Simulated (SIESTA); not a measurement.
Input and output of a self-consistent single point for the (111) slab of BaF2 (cut from a parent of space group no. 225; 6 atoms in the cell) (SIESTA).

Method: SIESTA with GGA PBE, numerical atomic orbitals TZP, PseudoDojo PBE standard norm-conserving potentials (rewritten from UPF to PSML).

The change in words: vacuum of 3 angstrom (first run: 14 Å). Reference geometry:
```yaml
crystal:
  lattice:
    - [4.37091, 0.00000, 0.00000]
    - [2.18546, 3.78532, 0.00000]
    - [0.00000, 0.00000, 19.35318]
  atoms:
    - { symbol: Ba, position: [0.00000, 0.00000, 0.40780] }
    - { symbol: Ba, position: [0.33333, 0.33333, 0.59220] }
    - { symbol: F, position: [0.66667, 0.66667, 0.36170] }
    - { symbol: F, position: [0.33333, 0.33333, 0.45390] }
    - { symbol: F, position: [0.00000, 0.00000, 0.54610] }
    - { symbol: F, position: [0.66667, 0.66667, 0.63830] }
```

Reference input (self-consistent single point, DFT, GGA PBE, numerical atomic orbitals TZP, PseudoDojo PBE standard norm-conserving potentials (rewritten from UPF to PSML)): XC.functional = GGA; XC.authors = PBE; potentials = PseudoDojo PBE standard; PAO.BasisSize = TZP; PAO.EnergyShift = 0.01 Ry; MeshCutoff = 400 Ry; kgrid.MonkhorstPack = 3 3 1; OccupationFunction = FD; ElectronicTemperature = 0.01 eV; MaxSCFIterations = 150; SCF.Mixer.Method = Pulay; SCF.Mixer.Weight = 0.1. This run's input differs from it in these lines:

```diff
@@ -14,3 +14,3 @@
      2.185455000    3.785319000    0.000000000
-     0.000000000    0.000000000   19.353185000
+     0.000000000    0.000000000    8.353168000
 %endblock LatticeVectors
@@ -18,8 +18,8 @@
 %block AtomicCoordinatesAndAtomicSpecies
-     0.000000000    0.000000000    7.892190137  1
-     2.185452815    1.261771738   11.460994863  1
-     4.370912185    2.523547262    7.000008308  2
-     2.185452815    1.261771738    8.784391318  2
-     0.000000000    0.000000000   10.568793682  2
-     4.370912185    2.523547262   12.353176692  2
+     0.000000000    0.000000000    2.392180252  1
+     2.185452815    1.261771738    5.960987748  1
+     4.370912185    2.523547262    1.500003437  2
+     2.185452815    1.261771738    3.284382126  2
+     0.000000000    0.000000000    5.068785874  2
+     4.370912185    2.523547262    6.853164563  2
 %endblock AtomicCoordinatesAndAtomicSpecies
```

Output (repeated stretches shortened):

```
        iscf     Eharris(eV)        E_KS(eV)     FreeEng(eV)     dDmax    Ef(eV) dHmax(eV)
   scf:    1    -4209.230601    -4209.570100    -4209.570100  1.497581 -5.915268  8.131236
   scf:    2    -4212.262088    -4210.970558    -4210.970558  0.154327 -5.944645  6.242921
   scf:    3    -4213.399270    -4212.958321    -4212.958321  0.659404 -6.290690  0.692532
   scf:    4    -4213.001876    -4212.981386    -4212.981386  0.026727 -6.297522  0.414431
   scf:    5    -4212.952709    -4212.996615    -4212.996615  0.096870 -6.539365  0.828603
   [... 5 lines left out ...]
   scf:   11    -4213.023372    -4213.023372    -4213.023372  0.000191 -6.506211  0.004953
   scf:   12    -4213.023373    -4213.023373    -4213.023373  0.000295 -6.506267  0.000685
   scf:   13    -4213.023373    -4213.023373    -4213.023373  0.000113 -6.506277  0.000912
   scf:   14    -4213.023373    -4213.023373    -4213.023373  0.000061 -6.506272  0.000001
SCF Convergence by DM+H criterion
max |DM_out - DM_in|         :     0.0000608914
max |H_out - H_in|      (eV) :     0.0000010582
SCF cycle converged after 14 iterations

Using DM_out to compute the final energy and forces

siesta: E_KS(eV) =            -4213.0234

siesta: E_KS - E_eggbox =     -4213.0234

siesta: Atomic forces (eV/Ang):
     1    0.000000    0.000000   -0.218632
     2    0.000014    0.000008    0.218632
     3   -0.000013   -0.000008    0.050814
     4    0.000017    0.000010    0.148815
     5   -0.000014   -0.000008   -0.148815
     6   -0.000002   -0.000002   -0.050814
   Tot    0.000003    0.000000    0.000001
   Max    0.218632
   Res    0.089770    sqrt( Sum f_i^2 / 3N )
   Max    0.218632    constrained

   [... lines left out ...]
siesta: FreeEng =     -4213.023373
   [... lines left out ...]
siesta:     0.004581   -0.000004   -0.000000
siesta:    -0.000004    0.004586   -0.000000
siesta:    -0.000000   -0.000000    0.006293

siesta: Cell volume =        138.205576 Ang**3

siesta: Pressure (static):
siesta:                Solid            Molecule  Units
siesta:          -0.00005613         -0.00006250  Ry/Bohr**3
siesta:          -0.00515330         -0.00573862  eV/Ang**3
siesta:          -8.25648899         -9.19428224  kBar
```

The run converged in 14 iterations. Against the reference run the free energy goes down by 30.7 meV/atom, the largest force goes from 0.177 to 0.219 eV/Å and the gap on the mesh goes from 5.544 to 4.649 eV.

The starting cell has typed, rounded lattice constants, without a prior relaxation at this level. The slab is cut from that crystal, and its faces are unrelaxed. Its lattice was rescaled by up to half a per cent. Spin polarisation is off, though cut faces can carry moments; a gap of a slab can lie between surface states. Values carry the incompleteness of an atom-centred basis. The basis of the alkali or alkaline-earth atoms may lack their empty d shell, which can raise the gap.

Cost on one core of a shared machine: roughly 40 s.
